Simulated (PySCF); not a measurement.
Gas-phase reaction: GeH2 + 2 O2 + 2 H = Ge(OH)4

Method: PySCF energies plus ideal-gas RRHO corrections (1 bar). † marks an energy on the PBE0/def2-TZVP geometry and frequencies. CCSD(T) freezes the core. Open shells (unrestricted): O2 (multiplicity 3), H (multiplicity 2); the rest are closed-shell singlets. Ge: all electrons, no relativistic terms. GeH2, Ge(OH)4: computed as isolated molecules; such fragments, hydroxides, amides, oligomers or adducts are transient or little studied in the gas. CCSD(T) isn't extrapolated to the basis-set limit.

ωB97X-V/def2-TZVP† gives ΔH°(298 K) = -1614 kJ.

Question: What do PBE0/def2-SVP†, CCSD(T)/def2-SVP†, PBE/def2-TZVP† give?

Answer: PBE0/def2-SVP†: -1533 kJ; CCSD(T)/def2-SVP†: -1547 kJ; PBE/def2-TZVP†: -1533 kJ. For scale, ΔH°(298 K) is -1614 kJ at this level, -1640 kJ at ωB97M-V/def2-TZVP†, and runs from -2068 to -1292 kJ over the 20 levels computed.
